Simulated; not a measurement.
## Y on Pd(110): change of the work function: cost of one run

Plane-wave DFT, PBE, built-in PAW. The cell holds 21 atoms.

The input, input.yaml:

```yaml
crystal:
  lattice:
    - [7.78, 0.0, 0.0]
    - [0.0, 5.5012907576, 0.0]
    - [0.0, 0.0, 26.0514526071]
  atoms:
    - { symbol: Pd, position: [0.0, 0.0, 0.3454701792] }
    - { symbol: Pd, position: [0.25, 0.25, 0.3982627321] }
    - { symbol: Pd, position: [0.0, 0.0, 0.4526306515] }
    - { symbol: Pd, position: [0.25, 0.25, 0.5086972389] }
    - { symbol: Pd, position: [0.0, 0.0, 0.5584965617] }
    - { symbol: Pd, position: [0.0, 0.5, 0.3454701792] }
    - { symbol: Pd, position: [0.25, 0.75, 0.3982627321] }
    - { symbol: Pd, position: [0.0, 0.5, 0.4526306515] }
    - { symbol: Pd, position: [0.25, 0.75, 0.5086972389] }
    - { symbol: Pd, position: [0.0, 0.5, 0.5584965617] }
    - { symbol: Pd, position: [0.5, 0.0, 0.3454701792] }
    - { symbol: Pd, position: [0.75, 0.25, 0.3982627321] }
    - { symbol: Pd, position: [0.5, 0.0, 0.4526306515] }
    - { symbol: Pd, position: [0.75, 0.25, 0.5086972389] }
    - { symbol: Pd, position: [0.5, 0.0, 0.5584965617] }
    - { symbol: Pd, position: [0.5, 0.5, 0.3454701792] }
    - { symbol: Pd, position: [0.75, 0.75, 0.3982627321] }
    - { symbol: Pd, position: [0.5, 0.5, 0.4526306515] }
    - { symbol: Pd, position: [0.75, 0.75, 0.5086972389] }
    - { symbol: Pd, position: [0.5, 0.5, 0.5584965617] }
    - { symbol: "Y", position: [0.25, 0.25, 0.6545298208] }
kpoints:
  mp_grid: { grid: [4, 6, 1] }
hamiltonian:
  xc: pbe
scf:
  occupations: { method: fermi_dirac, width: 0.1 }
  convergence: { dr2_threshold: 1.0e-08 }
efield:
  axis: 3
  dipole_correction: true
  ramp_position: 0.97
  ramp_width: 0.06
relax:
  f_tol: 0.02
  max_steps: 60
  constraints: [{ sites: [0, 1, 5, 6, 10, 11, 15, 16] }]
output:
  bader: true
  dos: { projected: true, e_range: [-8, 4] }
  write_potential: true
  write_density: true
  volumetric_format: npy
  elf: true
```

Started as:

```
$ dft run input.yaml --threads 4 --pin off --max-ram 12288MiB --backend cpu --events-out ev --progress --plain --runs-dir out
```

The cutoff in use is 420 eV. For reference, a run of the same kind (6 atoms, 30 k-points, 61 bands and 5,463 plane waves; 78 SCF cycles) took 2.1 min and 0.93 GiB on the same hardware.

What time and memory should one allow on 4 threads of Intel Xeon Platinum 8259CL at 2.50GHz (Skylake/Cascade Lake), shared host?

A cutoff of 420 eV is a sphere of radius 10.5 Å⁻¹, so a cell of 1115 Å³ holds about V·G³/6π² = 21,791 plane waves. At two electrons a band, the 371 electrons need 186 bands, and 37 more are carried. Symmetry cuts the 4×6×1 mesh from 24 to 12 points. The run has 12 k-points, 223 bands and 21,755 plane waves. Taking the work of a cycle as k-points × spins × bands × plane waves, that is 5.8 times the reference, or 12 min at the reference's 78 cycles. The run needed 105 SCF cycles over 9 ionic steps, which makes it about 16 min. One copy of the wavefunctions takes 0.87 GiB at 16 bytes a coefficient, against 0.15 GiB in the reference; grids, projectors and work arrays come on top. Measured: about 16 min, with a peak of 6.2 GiB. The estimate holds within 25 %.

[Logs are printed without paths, hosts, clocks, repeated set-up lines and the standing remarks that a program may print on its own settings, such as how far it seeks lower states.]

[Hosts, paths, dates, database ids (printed as entryN), source tags and the programs' standing remarks are cut or masked in the printed files.]

[Maps of the electrostatic potential energy from the program leave out the sawtooth potential of an applied field or a dipole correction, so their vacuum need not be flat; planar profiles and work functions include it.]
